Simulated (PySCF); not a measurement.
Gas-phase reaction: Te(CH3)2 + C2H6 = H2Te + C4H10 (n-butane)

Method: PySCF energies (xtb for GFN2) plus ideal-gas RRHO corrections (1 bar). S°(298 K) at PBE0/def2-TZVP differs from the NASA 1993 table for C4H10 (n-butane) (-9 J/mol/K); whether the harmonic model or the table's entry is off was not settled. † marks an energy on the PBE0/def2-TZVP geometry and frequencies; other levels use their own. CCSD(T) freezes the core. All species are closed-shell singlets. Te: scalar-relativistic def2 core potential, no spin-orbit coupling. CCSD(T) isn't extrapolated to the basis-set limit. The harmonic model lacks anharmonicity and excited electronic states, which grow with temperature; levels with a mode under 35 cm⁻¹ are left out. Internal rotation in C2H6, C4H10 (n-butane) is treated as a harmonic vibration of one conformer, which makes the entropy rough. Soft modes under 120 cm⁻¹ make the harmonic entropy rough for Te(CH3)2.

ΔH° and ΔS° at 298 K: BLYP/def2-TZVP† 9 kJ, -13 J/K; CCSD(T)/def2-SVP† -36 kJ, -13 J/K; GFN2-xTB -73 kJ, -15 J/K; HF/def2-TZVP† -10 kJ, -13 J/K; PBE/def2-SVP -17 kJ, -16 J/K.

Q: With the heat capacities included, give log10 K (1 bar) at 500, 600, 1000, 1400, 2000 K from BLYP/def2-TZVP†, CCSD(T)/def2-SVP†, GFN2-xTB, HF/def2-TZVP†, PBE/def2-SVP.

A: 
| T (K) | BLYP/def2-TZVP† | CCSD(T)/def2-SVP† | GFN2-xTB | HF/def2-TZVP† | PBE/def2-SVP |
|---|---|---|---|---|---|
| 500 | -1.7 | 3.1 | 6.8 | 0.3 | 0.9 |
| 600 | -1.5 | 2.4 | 5.6 | 0.1 | 0.6 |
| 1000 | -1.2 | 1.2 | 3.0 | -0.3 | 0.0 |
| 1400 | -1.1 | 0.6 | 1.9 | -0.4 | -0.3 |
| 2000 | -1.0 | 0.2 | 1.1 | -0.5 | -0.4 |
